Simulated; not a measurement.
DFT, PBE, plane waves, the program's default PAW files: ZnS, atoms displaced (from the phase in space group 156, mp-556395) (S8Zn8), 16 atoms. Basis and mesh were picked for this test and aren't claimed converged.

```
Quantity                                                    Value
------------------------------  ---------------------------------
cell                            3.81, 3.81, 24.92 Å; 90, 90, 120°
distance to the nearest atom                       2.27 to 2.33 Å
task                                                 single point
k mesh                                                      6×6×1
hamiltonian.xc                                                pbe
kind of files                                                 paw
scf.occupations.method                                fermi_dirac
scf.occupations.width                                     0.05 eV
output.forces                                                true
binding of workers (--pin)                                    off
k-point pools (--kpoint-pools)                                  1
memory maximum (--max-ram)                                   8GiB
accuracy                                         medium (default)
basis.precision                                    auto (default)
basis.xc_grid                                         2 (default)
scf.mixing.algorithm                               auto (default)
scf.mixing.preconditioner                          auto (default)
scf.convergence.dr2_threshold               3.12419e-07 (default)
scf.lower_state_search                            light (default)
k-points after symmetry                                        20
bands at the start                                             88
electrons                                                     144
plane waves at Γ                                             6107
cutoff (eV)                                                   420
FFT grid                                                27×27×180
symmetry operations                                             1
```

One run each.

All on 4 threads. Base settings, kept where nothing else is said: scf.eigensolver.kind = auto (default), scf.eigensolver.mixed_precision = false (default), scf.eigensolver.cushion = auto (default), scf.eigensolver.full_accuracy = false (default), scf.algorithm = auto (default) (scf.eigensolver.max_subspace_factor, scf.eigensolver.real_solve not set). The settings tried:
- scf.eigensolver.kind = davidson, scf.eigensolver.max_subspace_factor = 6
- the base settings
- scf.eigensolver.kind = davidson, scf.eigensolver.max_subspace_factor = 2
- scf.algorithm = direct_min
- scf.eigensolver.mixed_precision = true
- scf.eigensolver.kind = davidson
- scf.eigensolver.real_solve = false
- scf.eigensolver.kind = davidson, scf.eigensolver.cushion = true
- scf.eigensolver.full_accuracy = true
- scf.eigensolver.kind = davidson, scf.eigensolver.mixed_precision = true
- scf.algorithm = density_mixing

Problem. Which settings need the fewest applications of H to a band, which the most, and do any fail to converge?

Solution. Fewest applications of H to a band, with those close behind: the base settings (28057); scf.algorithm = density_mixing (28057); scf.eigensolver.real_solve = false (28095). Most among those that reach the base run's result: scf.algorithm = direct_min (100879). All converged.

```tsv
setting	applications of H to a band	SCF iterations (all cycles of the run, searches included)	end
the base settings	28057	7	converged
scf.algorithm = density_mixing	28057	7	converged
scf.eigensolver.real_solve = false	28095	7	converged
scf.eigensolver.kind = davidson	44689	7	converged
scf.eigensolver.kind = davidson, scf.eigensolver.max_subspace_factor = 6	44833	7	converged
scf.eigensolver.kind = davidson, scf.eigensolver.mixed_precision = true	44930	7	converged
scf.eigensolver.mixed_precision = true	44930	7	converged
scf.eigensolver.kind = davidson, scf.eigensolver.cushion = true	47856	8	converged
scf.eigensolver.full_accuracy = true	57965	6	converged
scf.eigensolver.kind = davidson, scf.eigensolver.max_subspace_factor = 2	59723	8	converged
scf.algorithm = direct_min	100879	7	converged
```

An iteration's cost differs between solvers, so these counts don't give the time.

Keys are those of the program.
